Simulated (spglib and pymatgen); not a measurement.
```cif
data_As2Ni2Rh2
_chemical_formula_sum 'Ni2 As2 Rh2'
_space_group_name_H-M_alt 'P4/nmm :1'
_space_group_IT_number 129
_space_group_name_Hall 'P 4ab 2ab -1ab'
_cell_length_a 3.58562
_cell_length_b 3.58562
_cell_length_c 6.11218
_cell_angle_alpha 90.000
_cell_angle_beta 90.000
_cell_angle_gamma 90.000
loop_
_space_group_symop_operation_xyz
  'x, y, z'
  '-y+1/2, x+1/2, z'
  '-x, -y, z'
  'y+1/2, -x+1/2, z'
  'x+1/2, -y+1/2, -z'
  '-y, -x, -z'
  '-x+1/2, y+1/2, -z'
  'y, x, -z'
  '-x+1/2, -y+1/2, -z'
  'y, -x, -z'
  'x+1/2, y+1/2, -z'
  '-y, x, -z'
  '-x, y, z'
  'y+1/2, x+1/2, z'
  'x, -y, z'
  '-y+1/2, -x+1/2, z'
loop_
_atom_site_label
_atom_site_type_symbol
_atom_site_symmetry_multiplicity
_atom_site_Wyckoff_symbol
_atom_site_fract_x
_atom_site_fract_y
_atom_site_fract_z
_atom_site_occupancy
Ni1 Ni 2 a 0.00000 0.00000 0.00000 1
As1 As 2 c 0.50000 0.00000 0.25089 1
Rh1 Rh 2 c 0.00000 0.50000 0.36169 1
```

**Question.** How many optical modes are there at Γ, of which symmetry, and which show in IR and Raman spectra?

**Answer.** Point group 4/mmm, 6 atoms in the primitive cell, 18 modes. Γ = 2A1g + B1g + 3Eg + 3A2u + 3Eu. Acoustic: A2u + Eu. IR active: 2A2u + 2Eu. Raman active: 2A1g + B1g + 3Eg. Silent: none. (Labels as in phonopy's character tables, standard setting.)

**Question.** State what symmetry allows for the dielectric, piezoelectric and elastic tensors.

**Answer.** 
| Quantity | Result |
|---|---|
| Point group | 4/mmm |
| Centre of inversion | yes |
| Chiral (Sohncke) group | no |
| Spontaneous polarisation | forbidden |
| Dielectric tensor | 2 independent; non-zero ε11, ε22, ε33 |
| Piezoelectric tensor | all zero |
| Elastic tensor | 6 independent; non-zero C11, C12, C13, C22, C23, C33, C44, C55, C66 |

(Cartesian frame: a along x, b in the xy plane; Voigt indices.)

Coordinates from mp-19768 of the Materials Project (computed, not measured). (spglib and pymatgen; tolerance 0.01 Å.)
